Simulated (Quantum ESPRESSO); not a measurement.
# How cutoff, mesh and threshold together moves the magnetism of EuRh2, part 2 of 2

Two starts of EuRh2 are run at each rung of cutoff, mesh and threshold together.

Quantum ESPRESSO 7.5; PBE; plane waves with SSSP 1.3 efficiency PBE potentials, no spin-orbit coupling (settings of the first rung).

So far, largest spin moment in the atom's sphere (μB): step 2 (rung 1, start ferro ++) 6.56; step 3 (rung 1, start antiferro +-) 6.50; step 4 (rung 2, start ferro ++) 6.56; step 5 (rung 2, start antiferro +-) 6.5; step 6 (rung 3, start ferro ++) 6.57.

**7. Rung 3, start antiferro +-**

Contents of pw.in:

```
&CONTROL
  calculation = 'scf'
  prefix = 'pwscf'
  outdir = './tmp'
  pseudo_dir = './pseudo'
  disk_io = 'nowf'
/
&SYSTEM
  ibrav = 0
  nat = 6
  ntyp = 3
  ecutwfc = 60
  ecutrho = 400
  nbnd = 64
  occupations = 'smearing'
  smearing = 'fd'
  degauss = 0.00183747
  nspin = 2
  starting_magnetization(1) = 0.4118
  starting_magnetization(2) = -0.4118
  starting_magnetization(3) = 0
/
&ELECTRONS
  conv_thr = 1.2d-08
  electron_maxstep = 150
  mixing_beta = 0.3
/
ATOMIC_SPECIES
Eu1   151.9640 Eu.paw.z_17.atompaw.wentzcovitch.v1.2.upf
Eu2   151.9640 Eu.paw.z_17.atompaw.wentzcovitch.v1.2.upf
Rh    102.9055 Rh_ONCV_PBE-1.0.oncvpsp.upf
CELL_PARAMETERS bohr
   0.0000000000    7.1072599547    7.1072599547
   7.1072599547    0.0000000000    7.1072599547
   7.1072599547    7.1072599547    0.0000000000
ATOMIC_POSITIONS crystal
Eu1     0.0000000000    0.0000000000    0.0000000000
Eu2     0.2500000000    0.2500000000    0.2500000000
Rh      0.6250000000    0.6250000000    0.6250000000
Rh      0.1250000000    0.6250000000    0.6250000000
Rh      0.6250000000    0.6250000000    0.1250000000
Rh      0.6250000000    0.1250000000    0.6250000000
K_POINTS automatic
6 6 6 0 0 0
```

Launch:

```
$ OMP_NUM_THREADS=1 mpirun -n 2 pw.x -nk 2 -in pw.in > pw.out
```

Log:

```text
     [... lines left out ...]
Program PWSCF v.7.5 starts
     [... lines left out ...]
     number of atoms/cell      =            6
     [... lines left out ...]
     number of electrons       =       102.00
     number of Kohn-Sham states=           64
     kinetic-energy cutoff     =      60.0000  Ry
     charge density cutoff     =     400.0000  Ry
     scf convergence threshold =      1.2E-08
     [... lines left out ...]
     24 Sym. Ops. (no inversion) found
     [... lines left out ...]
     number of k points=    16  Fermi-Dirac smearing, width (Ry)=  0.0018
     [... lines left out ...]
     iteration # 24     ecut=    60.00 Ry     beta= 0.30
     [... lines left out ...]
     Magnetic moment per site  (integrated on atomic sphere of radius R)
     atom   1 (R=0.242)  charge= 15.0052  magn=  6.4914
     atom   2 (R=0.242)  charge= 15.0051  magn= -6.4913
     atom   3 (R=0.206)  charge= 15.1704  magn=  0.0003
     atom   4 (R=0.206)  charge= 15.1704  magn=  0.0003
     atom   5 (R=0.206)  charge= 15.1704  magn=  0.0003
     atom   6 (R=0.206)  charge= 15.1704  magn=  0.0003
     [... lines left out ...]
     the Fermi energy is    19.1999 ev
!    total energy              =   -2152.99311112 Ry
     estimated scf accuracy    <          5.7E-09 Ry
     smearing contrib. (-TS)   =      -0.00397228 Ry
     [... lines left out ...]
     total magnetization       =     0.00 Bohr mag/cell
     absolute magnetization    =    13.32 Bohr mag/cell
     convergence has been achieved in  24 iterations
```

Run time: 6.4 min. Hardware: 2 MPI ranks of Arm Neoverse V2, shared host; peak memory 1.3 GiB.

This step gave:

```yaml
magnetization: 0 μB
final_state: antiferromagnetic
largest_moment: 6.491 μB
```

**8. Rung 4, start ferro ++**

Contents of pw.in:

```
&CONTROL
  calculation = 'scf'
  prefix = 'pwscf'
  outdir = './tmp'
  pseudo_dir = './pseudo'
  disk_io = 'nowf'
/
&SYSTEM
  ibrav = 0
  nat = 6
  ntyp = 2
  ecutwfc = 78
  ecutrho = 520
  nbnd = 71
  occupations = 'smearing'
  smearing = 'fd'
  degauss = 0.00183747
  nspin = 2
  starting_magnetization(1) = 0.4118
  starting_magnetization(2) = 0
/
&ELECTRONS
  conv_thr = 6d-10
  electron_maxstep = 150
  mixing_beta = 0.3
/
ATOMIC_SPECIES
Eu    151.9640 Eu.paw.z_17.atompaw.wentzcovitch.v1.2.upf
Rh    102.9055 Rh_ONCV_PBE-1.0.oncvpsp.upf
CELL_PARAMETERS bohr
   0.0000000000    7.1072599547    7.1072599547
   7.1072599547    0.0000000000    7.1072599547
   7.1072599547    7.1072599547    0.0000000000
ATOMIC_POSITIONS crystal
Eu      0.0000000000    0.0000000000    0.0000000000
Eu      0.2500000000    0.2500000000    0.2500000000
Rh      0.6250000000    0.6250000000    0.6250000000
Rh      0.1250000000    0.6250000000    0.6250000000
Rh      0.6250000000    0.6250000000    0.1250000000
Rh      0.6250000000    0.1250000000    0.6250000000
K_POINTS automatic
8 8 8 0 0 0
```

Log:

```text
     [... lines left out ...]
Program PWSCF v.7.5 starts
     [... lines left out ...]
     number of atoms/cell      =            6
     [... lines left out ...]
     number of electrons       =       102.00
     number of Kohn-Sham states=           71
     kinetic-energy cutoff     =      78.0000  Ry
     charge density cutoff     =     520.0000  Ry
     scf convergence threshold =      6.0E-10
     [... lines left out ...]
     48 Sym. Ops., with inversion, found (24 have fractional translation)
     [... lines left out ...]
     number of k points=    29  Fermi-Dirac smearing, width (Ry)=  0.0018
     [... lines left out ...]
     iteration # 22     ecut=    78.00 Ry     beta= 0.30
     [... lines left out ...]
     Magnetic moment per site  (integrated on atomic sphere of radius R)
     atom   1 (R=0.242)  charge= 15.0096  magn=  6.5650
     atom   2 (R=0.242)  charge= 15.0096  magn=  6.5650
     atom   3 (R=0.206)  charge= 15.1691  magn= -0.2622
     atom   4 (R=0.206)  charge= 15.1691  magn= -0.2622
     atom   5 (R=0.206)  charge= 15.1691  magn= -0.2622
     atom   6 (R=0.206)  charge= 15.1691  magn= -0.2622
     [... lines left out ...]
     the Fermi energy is    19.2466 ev
!    total energy              =   -2153.00489259 Ry
     estimated scf accuracy    <          3.9E-11 Ry
     smearing contrib. (-TS)   =      -0.00214373 Ry
     [... lines left out ...]
     total magnetization       =    12.54 Bohr mag/cell
     absolute magnetization    =    14.66 Bohr mag/cell
     convergence has been achieved in  22 iterations
```

Run time: 13 min. Hardware: 2 MPI ranks; peak memory 2.1 GiB; 26 min of CPU time.

Read from the output:

* magnetization: 12.54 μB
* final state: ferrimagnetic
* largest moment: 6.565 μB

**9. Rung 4, start antiferro +-**

Changes to pw.in since step 8:

```diff
@@ -10,6 +10,6 @@
   nat = 6
-  ntyp = 2
+  ntyp = 3
   ecutwfc = 78
   ecutrho = 520
-  nbnd = 71
+  nbnd = 64
   occupations = 'smearing'
@@ -19,3 +19,4 @@
   starting_magnetization(1) = 0.4118
-  starting_magnetization(2) = 0
+  starting_magnetization(2) = -0.4118
+  starting_magnetization(3) = 0
 /
@@ -27,3 +28,4 @@
 ATOMIC_SPECIES
-Eu    151.9640 Eu.paw.z_17.atompaw.wentzcovitch.v1.2.upf
+Eu1   151.9640 Eu.paw.z_17.atompaw.wentzcovitch.v1.2.upf
+Eu2   151.9640 Eu.paw.z_17.atompaw.wentzcovitch.v1.2.upf
 Rh    102.9055 Rh_ONCV_PBE-1.0.oncvpsp.upf
@@ -34,4 +36,4 @@
 ATOMIC_POSITIONS crystal
-Eu      0.0000000000    0.0000000000    0.0000000000
-Eu      0.2500000000    0.2500000000    0.2500000000
+Eu1     0.0000000000    0.0000000000    0.0000000000
+Eu2     0.2500000000    0.2500000000    0.2500000000
 Rh      0.6250000000    0.6250000000    0.6250000000
```

Log:

```text
     [... lines left out ...]
Program PWSCF v.7.5 starts
     [... lines left out ...]
     number of atoms/cell      =            6
     [... lines left out ...]
     number of electrons       =       102.00
     number of Kohn-Sham states=           64
     kinetic-energy cutoff     =      78.0000  Ry
     charge density cutoff     =     520.0000  Ry
     scf convergence threshold =      6.0E-10
     [... lines left out ...]
     24 Sym. Ops. (no inversion) found
     [... lines left out ...]
     number of k points=    29  Fermi-Dirac smearing, width (Ry)=  0.0018
     [... lines left out ...]
     iteration # 28     ecut=    78.00 Ry     beta= 0.30
     [... lines left out ...]
     Magnetic moment per site  (integrated on atomic sphere of radius R)
     atom   1 (R=0.242)  charge= 15.0074  magn=  6.4967
     atom   2 (R=0.242)  charge= 15.0074  magn= -6.4967
     atom   3 (R=0.206)  charge= 15.1738  magn=  0.0000
     atom   4 (R=0.206)  charge= 15.1738  magn=  0.0000
     atom   5 (R=0.206)  charge= 15.1738  magn=  0.0000
     atom   6 (R=0.206)  charge= 15.1738  magn=  0.0000
     [... lines left out ...]
     the Fermi energy is    19.2179 ev
!    total energy              =   -2152.99671764 Ry
     estimated scf accuracy    <          9.4E-11 Ry
     smearing contrib. (-TS)   =      -0.00303818 Ry
     [... lines left out ...]
     total magnetization       =     0.00 Bohr mag/cell
     absolute magnetization    =    13.33 Bohr mag/cell
     convergence has been achieved in  28 iterations
```

The job ended after 15 min (2 MPI ranks; peak memory 2.1 GiB; 29 min of CPU time).

Read from the output:

```
magnetization  : 0 μB
final state    : antiferromagnetic
largest moment : 6.497 μB
```

**10. The rungs together**

Ferrimagnetic means that a moment over 0.15 μB on a transition or rare-earth metal, induced ones included, opposes the net moment. Ladder, by row:

| rung | cutoff (eV) | mesh | state from the first start | state from the second start | second less first (meV a seeded atom) | moment, first (μB) | moment, second (μB) | CPU time (s) |
| --- | --- | --- | --- | --- | --- | --- | --- | --- |
| 1 | 449 | 4x4x4 | ferrimagnetic | antiferromagnetic | 55.45 | 6.56 | 6.5 | 528 |
| 2 | 612 | 4x4x4 | ferrimagnetic | antiferromagnetic | 55.55 | 6.56 | 6.5 | 763 |
| 3 | 816 | 6x6x6 | ferrimagnetic | antiferromagnetic | 81.66 | 6.572 | 6.491 | 1437 |
| 4 | 1061 | 8x8x8 | ferrimagnetic | antiferromagnetic | 55.61 | 6.565 | 6.497 | 3313 |

**11. Outcome**

| Property | Result |
| --- | --- |
| range of the largest moment, first start | 6.56 to 6.57 μB; second start 6.49 to 6.50 μB |
| range of CPU time | 8.8 min to 55 min |
| range of the energy difference | 55.5 to 81.7 meV a seeded atom |

In words: Only the last rung can serve as the reference, and the rung before it still differs from it in state, moments or energy, so convergence is not shown. The 4f shell is half filled, so the spin-only picture is fair. Without a U the 4f states are treated as itinerant, which they seldom are.

[Logs and program files are shortened in this print: banners, set-up blocks, solver, clock and traceback lines can be left out without a mark of their own.]

[Logs are printed without paths, hosts, clocks, repeated set-up lines and the standing remarks that a program may print on its own settings, such as how far it seeks lower states.]

[Hosts, paths, dates, database ids (printed as entryN), source tags and the programs' standing remarks are cut or masked in the printed files.]

[Where a cell is said to come from a database of computed structures, the database is the Materials Project.]
